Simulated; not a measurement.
# RbSnH3 (model cell, started as cubic perovskite with Sn in the octahedra): following an unstable mode

Aim: this structure of RbSnH3 (model cell, started as cubic perovskite with Sn in the octahedra) is to be tested for unstable modes, and one is followed downhill.

Main program and level: unnamed code; DFT LDA, scalar-relativistic, plane waves, PAW; PAW set soft_1.

The structure was built from a prototype and need not be the compound's stable phase.

### Step 1. Starting point

Symmetry: Pm-3m, No. 221, cubic system. The conventional cell has a = 4.283 Å, b = 4.283 Å, c = 4.283 Å, α = 90.00°, β = 90.00°, γ = 90.00°. Rb has 12 H at 3.03 Å nearest. Sn has 6 H at 2.14 Å nearest. H has 2 Sn at 2.14 Å and 8 H at 3.03 Å and 4 Rb at 3.03 Å nearest. Farther neighbours are not listed.

### Step 2. The dispersion

The cell comes from relaxations at this level that are not shown. Stability and thermal properties need the whole zone. Linear response on a 4×4×4 q mesh gives force constants as far as a supercell of that size would.

The input, input.yaml:

```yaml
crystal:
  lattice:
    - [4.283483952, 0.0, 0.0]
    - [0.0, 4.283483952, 0.0]
    - [0.0, 0.0, 4.283483952]
  atoms:
    - { symbol: Rb, position: [0.0, 0.0, 0.0] }
    - { symbol: Sn, position: [0.5, 0.5, 0.5] }
    - { symbol: H, position: [0.5, 0.5, 0.0] }
    - { symbol: H, position: [0.5, 0.0, 0.5] }
    - { symbol: H, position: [0.0, 0.5, 0.5] }
kpoints:
  mp_grid: { grid: [8, 8, 8] }
hamiltonian:
  xc: lda
  pseudopotentials: { kind: paw, paw: { folder: soft_1 }, xc_functional: pbe }
scf:
  occupations: { method: methfessel_paxton, width: 0.2 }
output:
  eigenvalues: true
phonons:
  method: dfpt
  qmesh: [4, 4, 4]
  temperatures: { t_max: 1000, t_step: 50 }
  qpath:
    path:
      - [[0.0, 0.0, 0.0], [0.0, 0.5, 0.0], [0.5, 0.5, 0.0], [0.0, 0.0, 0.0], [0.5, 0.5, 0.5], [0.0, 0.5, 0.0]]
      - [[0.5, 0.5, 0.5], [0.5, 0.5, 0.0]]
    npoints: 10
```

Started as:

```sh
> dft run input.yaml --threads 4 --pin off --max-ram 16384MiB --backend cpu --events-out ev --progress --plain --runs-dir out
```

Numbers of over 12 decimals in the logs are rounded to 6 here.

The program printed:

```text
Engine: dft, aarch64-unknown-linux-gnu
Pseudopotentials: kind: paw
Pseudopotential: Rb, paw, valence charge 9, recommended cutoff 420 eV (normal), soft_1/Rb.paw
Pseudopotential: Sn, paw, valence charge 14, recommended cutoff 420 eV (normal), soft_1/Sn.paw
Pseudopotential: H, paw, valence charge 1, recommended cutoff 420 eV (normal), soft_1/H.paw
Functional definition: SPW92
  exchange = slater_x
  correlation = pw_c
Crystal: 5 atoms, lattice volume = 78.594 Å³
Basis set: ecut = 420 eV, 1551 PW (Γ), exchange–correlation on 60×60×60 points (8 copies of the dense FFT grid, shifted against one another)
Bands: 18, of which v1, the nominal top of the filled ones, is band 13 counted from 1 (12 counted from 0)
Symmetry: 48 space group operations
k-points: 35 of 512
Non-local potential: Rb, projectors of the file, l = 0: 3, l = 1: 2, l = 2: 2
Non-local potential: Sn, projectors of the file, l = 0: 2, l = 1: 2, l = 2: 2, l = 3: 1
Non-local potential: H, projectors of the file, l = 0: 2, l = 1: 1
PAW form: soft (Blöchl's): semilocal exchange-correlation on the pseudo side does not see the compensation charge
PAW frozen core: Rb, regenerated for the run's functional, and the local potential with it (the file was generated under x = pbe(κ = 0.804, μ = 0.219515), c = pbe(β = 0.066725))
PAW frozen core: Sn, regenerated for the run's functional, and the local potential with it (the file was generated under x = pbe(κ = 0.804, μ = 0.219515), c = pbe(β = 0.066725))
PAW one-centre angular grid: Rb, 110 points (default); XC on 64 Gauss nodes
PAW one-centre angular grid: Sn, 590 points (default); XC on 64 Gauss nodes
PAW one-centre angular grid: H, 110 points (default); XC on 64 Gauss nodes
Initial density: superposition of atomic densities (chi_scale 0.1, normalization cell, long waves kept (reshape's long-wave potential 0.00 eV rms))
Initial wavefunctions: pseudopotential atomic-orbital guess
Functional: x = slater, c = lda
SCF iter   1: F=—  HF=-9097.943010 eV  |F-HF|=—  |Δ(HF+E_count)|=         —  Δρ=4.52e-2  dr2=2.02e0  ethr=3.10e-3  ⟨swp⟩=5.3  Hψ=3557  notcnv=0
preconditioner: auto → Kerker (q_TF=auto, 2.269 Å⁻¹)  [metal: Δε(μ)=0.080 eV  Ē_g=15.969 eV  σ=0.200 eV  W_gap=0.32  n_scr=18 (ndim 8)  ℏωp=20.5 eV  f_vac=0.000  D(μ)=1.28/eV (n_scr^D=6)]
SCF iter   2: F=—  HF=-9097.305353 eV  |F-HF|=—  |Δ(HF+E_count)|=   6.38e-1  S|Δr|=    0.00e0  Δρ=2.19e-2  dr2=5.36e-1  ethr=3.10e-3  ⟨swp⟩=2.1  Hψ=1489  notcnv=0  defer=18
SCF iter   3: F=—  HF=-9097.099905 eV  |F-HF|=—  |Δ(HF+E_count)|=   2.05e-1  S|Δr|=    0.00e0  Δρ=4.62e-3  dr2=2.02e-2  ethr=2.06e-3  ⟨swp⟩=2.0  Hψ=896  notcnv=0  defer=18
SCF iter   4: F=—  HF=-9097.098062 eV  |F-HF|=—  |Δ(HF+E_count)|=   1.84e-3  S|Δr|=    0.00e0  Δρ=1.44e-3  dr2=9.57e-4  ethr=7.78e-5  ⟨swp⟩=2.1  Hψ=1244  notcnv=0  defer=18
SCF iter   5: F=—  HF=-9097.098161 eV  |F-HF|=—  |Δ(HF+E_count)|=   9.83e-5  S|Δr|=    0.00e0  Δρ=2.00e-4  dr2=6.10e-5  ethr=3.68e-6  ⟨swp⟩=3.0  Hψ=1069  notcnv=0  defer=18
SCF iter   6: F=—  HF=-9097.098157 eV  |F-HF|=—  |Δ(HF+E_count)|=   3.81e-6  S|Δr|=    0.00e0  Δρ=6.07e-5  dr2=5.25e-6  ethr=2.35e-7  ⟨swp⟩=3.0  Hψ=1095  notcnv=0  defer=18
SCF iter   7: F=—  HF=-9097.098162 eV  |F-HF|=—  |Δ(HF+E_count)|=   5.38e-6  S|Δr|=    0.00e0  Δρ=1.77e-5  dr2=2.95e-7  ethr=2.02e-8  ⟨swp⟩=2.1  Hψ=832  notcnv=0  defer=18
SCF iter   8: F=—  HF=-9097.098159 eV  |F-HF|=—  |Δ(HF+E_count)|=   3.48e-6  S|Δr|=    0.00e0  Δρ=3.35e-6  dr2=1.37e-8  ethr=1.13e-9  ⟨swp⟩=2.8  Hψ=1091  notcnv=0  defer=18
SCF iter   9: F=—  HF=-9097.098159 eV  |F-HF|=—  |Δ(HF+E_count)|=   9.00e-9  S|Δr|=    0.00e0  Δρ=1.19e-6  dr2=2.21e-9  ethr=5.28e-11  ⟨swp⟩=2.5  Hψ=853  notcnv=0  defer=18
SCF iter  10: F=—  HF=-9097.098159 eV  |F-HF|=—  |Δ(HF+E_count)|=  7.04e-10  S|Δr|=    0.00e0  Δρ=2.26e-7  dr2=7.10e-11  ethr=8.49e-12  ⟨swp⟩=3.0  Hψ=1103  notcnv=0  defer=18
SCF iter  11: F=-9097.098159 eV  HF=-9097.098159 eV  |F-HF|=5.46e-12  |Δ(HF+E_count)|=    0.00e0  S|Δr|=    0.00e0  Δρ=6.24e-8  dr2=2.40e-12  ethr=1.00e-12  ⟨swp⟩=10.3  Hψ=3368  notcnv=0
SCF 1 converged in 11 iterations: F = -9097.098159 eV  dr2 = 2.40e-12
  greatest PAW one-centre occupation: 0.993 electrons in one spin orbital (limit 2), on the Sn atom at site 1 (counted from 0), in its partial waves of l = 2
Initial density: read from a saved state, or passed on in memory by an earlier SCF of this step, an earlier step, the calling program or the single point that the run made first
iter 1 solved again at ethr=4.50e-7 eV; its pass at ethr=3.10e-3 eV (dr2=1.17e-4 eV) is discarded
SCF iter   1: F=—  HF=-9097.098159 eV  |F-HF|=—  |Δ(HF+E_count)|=         —  Δρ=8.56e-7  dr2=4.31e-10  ethr=4.50e-7  ⟨swp⟩=3.7  Hψ=5320  notcnv=0
eigensolver tolerance schedule: the retry pair's looser diagonalisation over-reported the residual by 271341.28 of it (diagonalisation noise at an unbounded share of the residual, at the tolerance the schedule requests for it); recorded, not acted on — ethr = c·dr2/N_el stays at c = 1.0e-1
preconditioner: auto → Kerker (q_TF=auto, 2.269 Å⁻¹)  [metal: Δε(μ)=0.070 eV  Ē_g=11.339 eV  σ=0.200 eV  W_gap=0.28  n_scr=18 (ndim 8)  ℏωp=15.7 eV  f_vac=0.000  D(μ)=1.44/eV (n_scr^D=6)]
SCF iter   2: F=—  HF=-9097.098159 eV  |F-HF|=—  |Δ(HF+E_count)|=   6.52e-7  S|Δr|=    0.00e0  Δρ=4.93e-7  dr2=1.27e-10  ethr=1.66e-12  ⟨swp⟩=4.4  Hψ=1914  notcnv=0
SCF iter   3: F=—  HF=-9097.098159 eV  |F-HF|=—  |Δ(HF+E_count)|=  4.00e-11  S|Δr|=    0.00e0  Δρ=3.18e-7  dr2=5.32e-11  ethr=1.00e-12  ⟨swp⟩=1.0  Hψ=630  notcnv=0
SCF iter   4: F=—  HF=-9097.098159 eV  |F-HF|=—  |Δ(HF+E_count)|=  1.82e-11  S|Δr|=    0.00e0  Δρ=1.55e-7  dr2=1.31e-11  ethr=1.00e-12  ⟨swp⟩=1.0  Hψ=630  notcnv=0
SCF iter   5: F=-9097.098159 eV  HF=-9097.098159 eV  |F-HF|=1.82e-12  |Δ(HF+E_count)|=  3.64e-12  S|Δr|=    0.00e0  Δρ=6.81e-8  dr2=2.67e-12  ethr=1.00e-12  ⟨swp⟩=3.7  Hψ=1752  notcnv=0
SCF 2 converged in 5 iterations: F = -9097.098159 eV  dr2 = 2.67e-12
phonons: the bands overlap, so this run is a metal and interpolates without the dipole-dipole term. If the crystal is really an insulator or semiconductor, its LO-TO splitting is missing
NSCF: frozen V_eff on 35 k-points
NSCF: frozen V_eff on 125 k-points
DFPT response loops at q = (0, 0, 0) (fractional): preconditioner auto → Kerker (q_TF=auto, 2.269 Å⁻¹) (partly filled bands, converged f_vac=0.000); β = 1.00, the filter's whole step (`scf.mixing.beta` (0.50) is not read by the response loops under this deck's `scf.mixing.preconditioner`; to damp them name `kerker` or `kerker_dos`, under which they read `scf.mixing.beta`, and type it under 1.00, their step now; both keys bind the ground state too); Broyden in place of MSR1
NSCF: frozen V_eff on 400 k-points
DFPT response loops at q = (0, 0, 0.25) (fractional): mixed as the last ones told, above
NSCF: frozen V_eff on 250 k-points
DFPT response loops at q = (0, 0, -0.5) (fractional): mixed as the last ones told, above
NSCF: frozen V_eff on 640 k-points
DFPT response loops at q = (0, 0.25, 0.25) (fractional): mixed as the last ones told, above
NSCF: frozen V_eff on 400 k-points
DFPT response loops at q = (0, 0.25, -0.5) (fractional): mixed as the last ones told, above
NSCF: frozen V_eff on 250 k-points
DFPT response loops at q = (0, -0.5, -0.5) (fractional): mixed as the last ones told, above
NSCF: frozen V_eff on 1024 k-points
DFPT response loops at q = (0.25, 0.25, 0.25) (fractional): mixed as the last ones told, above
NSCF: frozen V_eff on 640 k-points
DFPT response loops at q = (0.25, 0.25, -0.5) (fractional): mixed as the last ones told, above
NSCF: frozen V_eff on 400 k-points
DFPT response loops at q = (0.25, -0.5, -0.5) (fractional): mixed as the last ones told, above
NSCF: frozen V_eff on 250 k-points
DFPT response loops at q = (-0.5, -0.5, -0.5) (fractional): mixed as the last ones told, above
SCF converged after 11 iterations
Stability not checked: this state was not tested for a lower state beside it, because cold or Methfessel-Paxton smearing, or corrected tetrahedra, fill the levels in a way that the test cannot read (fill_not_monotonic; see scf.lower_state_search)
Free energy (F): -9097.098159 eV
Harris-Foulkes:  -9097.098159 eV  (|F-HF|=5.46e-12)
Internal energy: -9097.096653 eV  (E = F + TS)
E sigma→0 (E₀):  -9097.097782 eV
Entropy (-TS):   -0.001505 eV (-0.301 meV/atom)
Fermi energy:    7.160293 eV
--- Per-component energies (eV) ---
  E_band       = -199.456248
  E_kinetic    = 388.492415
  E_local      = -1790.575147  (includes V_loc(G=0)·N_el)
  E_nonlocal   = 343.031693
  E_hartree    = 736.665895
  E_xc         = -274.187516
  E_vxc        = -244.458228  (∫ρ·V_xc dr)
  E_paw        = -6753.923225  (= ΣΔE_a)
  E_vpaw       = -369.276634  (= ΣTr[D̂ρ^β])
  E_aug_tail   = -0.002118  (compensation charges beyond the density's cutoff)
  E_ewald      = -1747.294799
  E_core_change = 0.696150  (= ΣΔE_core)
  E_smearing   = -0.001505  (= −TS)
  E_closure    = 0.000000  (closes the sum)
  Σ components = -9097.098159   (vs F -9097.098159, Δ=0.00e0)
--- Band table (eV; the first three rows and the last of 35) ---
  k-point 0: bands = [... 9 lower, -3.0161, 4.2169, 4.2169, 7.3137, 7.3137, 7.3137, 9.4101, 12.0553, ... 1 higher]
  k-point 1: bands = [... 9 lower, -2.8368, 3.6785, 4.2687, 7.2907, 7.2907, 7.3419, 10.2716, 11.5730, ... 1 higher]
  k-point 2: bands = [... 9 lower, -2.3937, 2.5662, 4.4023, 7.2290, 7.2290, 7.6951, 10.7051, 11.8110, ... 1 higher]
  k-point 34: bands = [... 9 lower, 0.2850, 1.4756, 1.4756, 1.4756, 10.4907, 10.4907, 10.4907, 14.0594, ... 1 higher]
--- Phonons (Γ-DFPT): 4 representative perturbations + reference (Σ response iterations 13) ---
  ASR residual: 7.038e-5 → 0.000e0 eV/Å²; symmetrization residual: 1.198e-6 eV/Å²
  ASR residual per site (eV/Å²): 2.38e-5 7.04e-5 9.13e-6 9.13e-6 9.13e-6
  Γ frequencies (cm⁻¹): -1286.64 -1286.64 -1286.64 0.00 0.00 0.00 82.98 82.98 82.98 569.32 569.32 569.32 584.38 584.38 584.38
--- Phonons (arbitrary-q DFPT): 10 irreducible q on the 4×4×4 mesh ---
  q = [0.0000, 0.0000, 0.0000] (star 1, of the zone-centre solve; hermiticity 3.93e-7, symmetrization 1.48e-12): -1286.64 -1286.64 -1286.64 -0.00 -0.00 -0.00 82.98 82.98 82.98 569.32 569.32 569.32 584.38 584.38 584.38
  q = [0.0000, 0.0000, 0.2500] (star 6, 9 solved perturbations in 1560 linear systems a pass and spin channel, the states on 200 of 512 k-point pairs; hermiticity 4.25e-7, symmetrization 3.14e-12): -1278.66 -1278.66 28.24 28.24 50.73 77.85 77.85 96.12 518.30 538.26 551.24 551.24 575.10 575.10 779.51
  q = [0.0000, 0.0000, -0.5000] (star 3, 9 solved perturbations in 975 linear systems a pass and spin channel, the states on 125 of 512 k-point pairs; hermiticity 2.73e-7, symmetrization 7.70e-12): -1297.64 -1297.64 58.07 58.07 64.65 64.65 75.39 112.30 501.60 501.60 517.85 548.19 568.23 568.23 947.09
  q = [0.0000, 0.2500, 0.2500] (star 12, 9 solved perturbations in 2460 linear systems a pass and spin channel, the states on 320 of 512 k-point pairs; hermiticity 3.64e-7, symmetrization 1.48e-13): -1289.20 36.95 41.99 67.10 75.25 91.12 105.20 435.22 502.49 531.51 548.95 550.09 611.48 713.88 843.75
  q = [0.0000, 0.2500, -0.5000] (star 12, 15 solved perturbations on 200 of 512 k-point pairs; hermiticity 3.13e-7, symmetrization 4.28e-14): -1327.29 56.86 57.41 60.37 72.67 106.68 120.68 379.42 474.26 481.57 503.10 544.83 659.28 744.46 964.16
  q = [0.0000, -0.5000, -0.5000] (star 3, 9 solved perturbations in 975 linear systems a pass and spin channel, the states on 125 of 512 k-point pairs; hermiticity 3.14e-7, symmetrization 5.01e-13): -1390.33 57.08 58.38 58.38 82.28 130.43 130.43 344.40 446.78 446.78 454.28 454.28 728.41 842.75 1005.98
  q = [0.2500, 0.2500, 0.2500] (star 8, 4 solved perturbations in 1376 linear systems a pass and spin channel, the states on 512 of 512 k-point pairs; hermiticity 3.71e-7, symmetrization 3.40e-12): 51.80 51.80 61.24 100.05 101.67 101.67 434.07 434.07 442.83 540.12 598.47 598.47 674.87 855.67 855.67
  q = [0.2500, 0.2500, -0.5000] (star 12, 9 solved perturbations in 2460 linear systems a pass and spin channel, the states on 320 of 512 k-point pairs; hermiticity 3.12e-7, symmetrization 1.82e-12): 56.87 60.21 65.12 99.26 108.94 122.57 370.77 375.48 436.65 532.14 638.11 638.98 649.19 854.41 988.93
  q = [0.2500, -0.5000, -0.5000] (star 6, 9 solved perturbations in 1560 linear systems a pass and spin channel, the states on 200 of 512 k-point pairs; hermiticity 2.90e-7, symmetrization 5.57e-14): 64.57 64.57 64.62 103.27 127.18 127.18 339.37 365.86 365.86 612.80 626.83 626.83 717.83 937.55 1023.97
  q = [-0.5000, -0.5000, -0.5000] (star 1, 4 solved perturbations in 350 linear systems a pass and spin channel, the states on 125 of 512 k-point pairs; hermiticity 2.61e-8, symmetrization 3.71e-12): 71.05 71.05 71.05 124.99 124.99 124.99 334.07 334.07 334.07 657.19 707.32 707.32 707.32 1027.30 1027.30
  sum rule: each row above includes the acoustic sum rule's correction from the zone centre's row sums; it moved no ω² by more than (1.57 cm⁻¹)²
  mesh force constants: q→R imaginary residual 1.45e-18; ASR residual 7.038e-5 → 0.000e0 eV/Å²; symmetrization residual 2.887e-15 eV/Å²
  interpolated dispersion: 62 rows × 15 modes
  density of states and harmonic sums: on the 16×16×16 q-mesh, interpolated from the force constants of a 4×4×4 supercell (no non-analytic term)
  largest difference from the sums on the solved wave vectors: F 1.59e-2 eV, S 5.77e-5 and C_V 4.20e-5 eV/K
  zero-point energy: 0.320288 eV/cell   skipped modes (ω ≤ 0): 220, of them read as no rigid motion or as one in doubt: 217 (1.298e0 modes/cell left out, lowest -1390.33 cm⁻¹)   left out of the sums: 8.66e-2 of the cell's modes: C_V's classical limit lies that fraction below 3 k_B per atom; for a crystal, a wire or a layer, F and S can be off by more, and a phonons.interpolated_qmesh denser along its periods is the remedy for the sampling
```

It took 7.5 min on 4 threads of Arm Neoverse V1, shared host; peak memory 1.7 GiB.

Numbers from this step:

- volume per atom: 15.72 Å³
- gap on the k-mesh: 0 eV
- sum-rule residual before enforcement: 7.04e-5 eV/Å²
- lowest frequency on the path: -1390 cm⁻¹
- point group: m-3m
- highest frequency on the path or at a solved wavevector: 1094 cm⁻¹
- highest optical mode at the zone centre (no LO-TO term): 584.4 cm⁻¹
- lowest optical zone-centre mode: -1287 cm⁻¹
- lowest mode on the q mesh (acoustic modes at Γ apart): -1390 cm⁻¹

Frequencies (cm⁻¹) solved at each irreducible wavevector; negative means imaginary. Frequencies by wavevector, by row:

```csv
q in reciprocal lattice units,star,mode 1,mode 2,mode 3,mode 4,mode 13,mode 14,mode 15
0 0 0,1,-1287,-1287,-1287,0,584.4,584.4,584.4
0 0 0.25,6,-1279,-1279,28.2,28.2,575.1,575.1,779.5
0 0 -0.5,3,-1298,-1298,58.1,58.1,568.2,568.2,947.1
0 0.25 0.25,12,-1289,37,42,67.1,611.5,713.9,843.8
0 0.25 -0.5,12,-1327,56.9,57.4,60.4,659.3,744.5,964.2
0 -0.5 -0.5,3,-1390,57.1,58.4,58.4,728.4,842.8,1006
0.25 0.25 0.25,8,51.8,51.8,61.2,100,674.9,855.7,855.7
0.25 0.25 -0.5,12,56.9,60.2,65.1,99.3,649.2,854.4,988.9
0.25 -0.5 -0.5,6,64.6,64.6,64.6,103.3,717.8,937.5,1024
-0.5 -0.5 -0.5,1,71,71,71,125,707.3,1027,1027
```

Interpolated from a 4×4×4 q mesh. The phonon branches at the labelled points (cm⁻¹):

```csv
point,branch 1,branch 2,branch 3,branch 4,branch 12,branch 13,branch 14,branch 15
Γ,-1287,-1287,-1287,0,569,584,584,584
halfway,-1279,-1279,28,28,551,575,575,780
X,-1298,-1298,58,58,548,568,568,947
halfway,-1327,57,57,60,545,659,744,964
M,-1390,57,58,58,454,728,843,1006
halfway,-1289,37,42,67,550,612,714,844
Γ,-1287,-1287,-1287,0,569,584,584,584
halfway,52,52,61,100,598,675,856,856
R,71,71,71,125,707,707,1027,1027
halfway,57,60,65,99,639,649,854,989
X,-1298,-1298,58,58,548,568,568,947
jump to R,71,71,71,125,707,707,1027,1027
halfway,65,65,65,103,627,718,938,1024
M,-1390,57,58,58,454,728,843,1006
```

Symmetry leaves 10 wavevectors to solve. The lowest mode among them, the acoustic zeros apart, lies at q = (0, -0.5, -0.5) and is imaginary, 1390.3i cm⁻¹, so the energy falls along it.

### Step 3. The mode frozen in, largest atomic shift 0 Å

The mode followed lies at q = (0, 0.25, -0.5) with frequency 1327.3i cm⁻¹, one of the unstable modes though not the softest. At small amplitude the distorted cell has space group no. 67 by a symmetry search on the positions. The undistorted cell that holds it gives the zero of energy on the same k mesh.

System of this step: RbSnH3 (model cell, started as cubic perovskite with Sn in the octahedra). It takes space group Pm-3m (No. 221, cubic). Conventional cell: a = 4.283 Å, b = 4.283 Å, c = 4.283 Å, α = 90.00°, β = 90.00°, γ = 90.00°. Nearest to Rb lie 12 H at 3.03 Å. Nearest to Sn lie 6 H at 2.14 Å. H has 2 Sn at 2.14 Å and 8 H at 3.03 Å and 4 Rb at 3.03 Å nearest. Nearest to H lie 2 Sn at 2.14 Å and 8 H at 3.03 Å and 4 Rb at 3.03 Å. H has 2 Sn at 2.14 Å and 4 Rb at 3.03 Å and 8 H at 3.03 Å nearest. Farther neighbours are not listed.

The input, input.yaml:

```yaml
crystal:
  lattice:
    - [-4.283483952, 0.0, 0.0]
    - [0.0, 0.0, -8.566967904]
    - [0.0, -8.566967904, -4.283483952]
  atoms:
    - { symbol: Rb, position: [0.0, 0.75, 0.5] }
    - { symbol: Rb, position: [0.0, 0.25, 0.5] }
    - { symbol: Rb, position: [0.0, 0.5, 0.0] }
    - { symbol: Rb, position: [0.0, 0.0, 0.0] }
    - { symbol: Sn, position: [0.5, 0.625, 0.25] }
    - { symbol: Sn, position: [0.5, 0.125, 0.25] }
    - { symbol: Sn, position: [0.5, 0.375, 0.75] }
    - { symbol: Sn, position: [0.5, 0.875, 0.75] }
    - { symbol: H, position: [0.5, 0.875, 0.25] }
    - { symbol: H, position: [0.5, 0.375, 0.25] }
    - { symbol: H, position: [0.5, 0.625, 0.75] }
    - { symbol: H, position: [0.5, 0.125, 0.75] }
    - { symbol: H, position: [0.5, 0.5, 0.5] }
    - { symbol: H, position: [0.5, 0.0, 0.5] }
    - { symbol: H, position: [0.5, 0.25, 0.0] }
    - { symbol: H, position: [0.5, 0.75, 0.0] }
    - { symbol: H, position: [0.0, 0.625, 0.25] }
    - { symbol: H, position: [0.0, 0.125, 0.25] }
    - { symbol: H, position: [0.0, 0.375, 0.75] }
    - { symbol: H, position: [0.0, 0.875, 0.75] }
kpoints:
  mp_grid: { grid: [8, 6, 6] }
hamiltonian:
  xc: lda
  pseudopotentials: { kind: paw, paw: { folder: soft_1 }, xc_functional: pbe }
scf:
  occupations: { method: methfessel_paxton, width: 0.2 }
output:
  forces: true
  stress: true
  eigenvalues: true
```

The program printed:

```text
[...]
Crystal: 20 atoms, lattice volume = 314.377 Å³
Basis set: ecut = 420 eV, 6113 PW (Γ)
Bands: 72, of which v1, the nominal top of the filled ones, is band 52 counted from 1 (51 counted from 0)
Symmetry: 32 space group operations
[...]
k-points: 65 of 288
[...]
k-point 0: bands = [... 48 lower, 6.9480, 6.9480, 7.1295, 7.1310, 7.3153, 7.3167, 7.3174, 7.5354, ... 16 higher]
  k-point 1: bands = [... 48 lower, 6.8641, 7.0342, 7.1439, 7.1453, 7.3050, 7.3064, 7.3111, 7.3171, ... 16 higher]
  k-point 2: bands = [... 48 lower, 6.8035, 7.1024, 7.1772, 7.1819, 7.1833, 7.2751, 7.2765, 7.4202, ... 16 higher]
  k-point 64: bands = [... 48 lower, 3.6633, 4.1448, 4.7339, 6.5828, 7.9106, 8.9904, 9.0102, 9.2874, ... 16 higher]
[key lines of the parts left out:]
SCF converged after 8 iterations
Free energy (F): -36388.539772 eV
Fermi energy:    7.153281 eV
P = ⅓ Tr σ = -0.1631 GPa (-1.631 kbar)
```

Wall time 27 s (4 threads); peak memory 1.4 GiB.

Numbers from this step:

* pressure: -0.1631 GPa
* energy from the undistorted cell: 0 meV/atom

The run ends at a pressure of -0.16 GPa.

(Continued in part 2 of 2.)

[Logs are printed without paths, hosts, clocks, repeated set-up lines and the standing remarks that a program may print on its own settings, such as how far it seeks lower states.]

[Hosts, paths, dates, database ids (printed as entryN), source tags and the programs' standing remarks are cut or masked in the printed files.]
